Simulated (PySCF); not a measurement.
C$_{4}$H$_{10}$Se, charge -1, doublet, at the geometry of the source list (a state made from the parent by changing its charge; the spin is typed, not shown lowest) (in this run its highest filled SCF level lies above zero, so its values depend strongly on the basis, on diffuse functions most of all); DF-B3LYP/STO-3G run with PySCF.

Here is a job for PySCF.
```python
from pyscf import gto, scf, dft

mol = gto.Mole()
mol.atom = '''
    C     2.668700   -0.139400    0.082600
    C     1.207900    0.081300   -0.255700
    Se    0.037500   -0.971000    0.946000
    C    -1.595600    0.126000    0.771000
    C    -2.319600   -0.071700   -0.543900
    H     2.860200    0.119100    1.123000
    H     2.945800   -1.182500   -0.069500
    H     3.298900    0.484600   -0.553200
    H     0.925900    1.128100   -0.117000
    H     0.992500   -0.217700   -1.284200
    H    -1.280900    1.162200    0.904800
    H    -2.223700   -0.164800    1.615500
    H    -2.649900   -1.102400   -0.648600
    H    -1.674100    0.171500   -1.385300
    H    -3.193600    0.576600   -0.585400
'''
mol.basis = 'sto-3g'
mol.charge = -1
mol.spin = 1
mol.verbose = 4
mol.build()

mf = dft.UKS(mol)
mf.xc = 'b3lyp'
mf = mf.density_fit(auxbasis='def2-universal-jkfit')
mf.kernel()
```

The log (banner, timings and long lists left out):

```
PySCF version 2.14.0

[INPUT] verbose = 4
[INPUT] num. atoms = 15
[INPUT] num. electrons = 69
[INPUT] charge = -1
[INPUT] spin (= nelec alpha-beta = 2S) = 1
[INPUT] symmetry False subgroup None
[INPUT] Mole.unit = angstrom
[INPUT] Symbol           X                Y                Z      unit          X                Y                Z       unit  Magmom
[INPUT]  1 C      2.668700000000  -0.139400000000   0.082600000000 AA    5.043112108627  -0.263427821764   0.156091377889 Bohr   0.0
[INPUT]  2 C      1.207900000000   0.081300000000  -0.255700000000 AA    2.282600185862   0.153634733927  -0.483202970051 Bohr   0.0
[INPUT]  3 Se     0.037500000000  -0.971000000000   0.946000000000 AA    0.070864729671  -1.834924066953   1.787680913839 Bohr   0.0
[INPUT]  4 C     -1.595600000000   0.126000000000   0.771000000000 AA   -3.015247004356   0.238105491695   1.456978842040 Bohr   0.0
[INPUT]  5 C     -2.319600000000  -0.071700000000  -0.543900000000 AA   -4.383408718541  -0.135493363131  -1.027822039151 Bohr   0.0
[INPUT]  6 H      2.860200000000   0.119100000000   1.123000000000 AA    5.404994661481   0.225066381436   2.122162437887 Bohr   0.0
[INPUT]  7 H      2.945800000000  -1.182500000000  -0.069500000000 AA    5.566755217744  -2.234601142298  -0.131335965657 Bohr   0.0
[INPUT]  8 H      3.298900000000   0.484600000000  -0.553200000000 AA    6.234017512328   0.915761279964  -1.045396492109 Bohr   0.0
[INPUT]  9 H      0.925900000000   1.128100000000  -0.117000000000 AA    1.749697418735   2.131800041122  -0.221097956574 Bohr   0.0
[INPUT] 10 H      0.992500000000  -0.217700000000  -1.284200000000 AA    1.875553178631  -0.411393377318  -2.426786289166 Bohr   0.0
[INPUT] 11 H     -1.280900000000   1.162200000000   0.904800000000 AA   -2.420550192955   2.196239701970   1.709824197506 Bohr   0.0
[INPUT] 12 H     -2.223700000000  -0.164800000000   1.615500000000 AA   -4.202183983195  -0.311426865328   3.052852554235 Bohr   0.0
[INPUT] 13 H     -2.649900000000  -1.102400000000  -0.648600000000 AA   -5.007585257485  -2.083234079721  -1.225676364393 Bohr   0.0
[INPUT] 14 H     -1.674100000000   0.171500000000  -1.385300000000 AA   -3.163590505134   0.324088030363  -2.617837600360 Bohr   0.0
[INPUT] 15 H     -3.193600000000   0.576600000000  -0.585400000000 AA   -6.035029351411   1.089616083424  -1.106245673320 Bohr   0.0

nuclear repulsion = 356.455322987751
number of shells = 30
number of NR pGTOs = 144
number of NR cGTOs = 48
basis = sto-3g
ecp = {}

******** <class 'pyscf.df.df_jk.DFUKS'> ********
method = DFUKS
initial guess = minao
damping factor = 0
level_shift factor = 0
DIIS = <class 'pyscf.scf.diis.CDIIS'>
diis_start_cycle = 1
diis_space = 8
diis_damp = 0
SCF conv_tol = 1e-09
SCF conv_tol_grad = None
SCF max_cycles = 50
direct_scf = False
number electrons alpha = 35  beta = 34
XC library pyscf.dft.libxc version 7.1.2
    S. Lehtola, C. Steigemann, M. J. T. Oliveira, and M. A. L. Marques,  SoftwareX 7, 1–5 (2018)
XC functionals = b3lyp
    P. J. Stephens, F. J. Devlin, C. F. Chabalowski, and M. J. Frisch,  J. Phys. Chem. 98, 11623 (1994)
radial grids:
    Treutler-Ahlrichs [JCP 102, 346 (1995); DOI:10.1063/1.469408] (M4) radial grids

becke partition: Becke, JCP 88, 2547 (1988); DOI:10.1063/1.454033
pruning grids: <function nwchem_prune>
grids dens level: 3
symmetrized grids: False
atomic radii adjust function: <function treutler_atomic_radii_adjust>
small_rho_cutoff = 0
Set gradient conv threshold to 3.16228e-05
tot grids = 174976
******** <class 'pyscf.df.df.DF'> ********
auxbasis = def2-universal-jkfit
init E= -2528.4576182018

cycle= 1 E= -2530.98496078266  delta_E= -2.53  |g|= 0.391  |ddm|= 3.48
cycle= 2 E= -2531.13002508785  delta_E= -0.145  |g|= 0.156  |ddm|= 1.54
cycle= 3 E= -2531.15664357956  delta_E= -0.0266  |g|= 0.0388  |ddm|= 0.653
cycle= 4 E= -2531.15710466201  delta_E= -0.000461  |g|= 0.0304  |ddm|= 0.212
cycle= 5 E= -2531.15775343964  delta_E= -0.000649  |g|= 0.00467  |ddm|= 0.108
cycle= 6 E= -2531.15776861747  delta_E= -1.52e-05  |g|= 0.000976  |ddm|= 0.0113
cycle= 7 E= -2531.15776944576  delta_E= -8.28e-07  |g|= 0.000245  |ddm|= 0.0035
cycle= 8 E= -2531.15776950044  delta_E= -5.47e-08  |g|= 0.000143  |ddm|= 0.000949
cycle= 9 E= -2531.15776951783  delta_E= -1.74e-08  |g|= 6.95e-05  |ddm|= 0.000533
cycle= 10 E= -2531.15776952364  delta_E= -5.81e-09  |g|= 3.28e-05  |ddm|= 0.000397
cycle= 11 E= -2531.15776952533  delta_E= -1.7e-09  |g|= 1.61e-05  |ddm|= 0.000285
cycle= 12 E= -2531.15776952576  delta_E= -4.21e-10  |g|= 5.59e-06  |ddm|= 0.000152
Extra cycle  E= -2531.15776952578  delta_E= -2.09e-11  |g|= 5.46e-06  |ddm|= 1.94e-05
converged SCF energy = -2531.15776952578  <S^2> = 0.75324356  2S+1 = 2.0032409
```
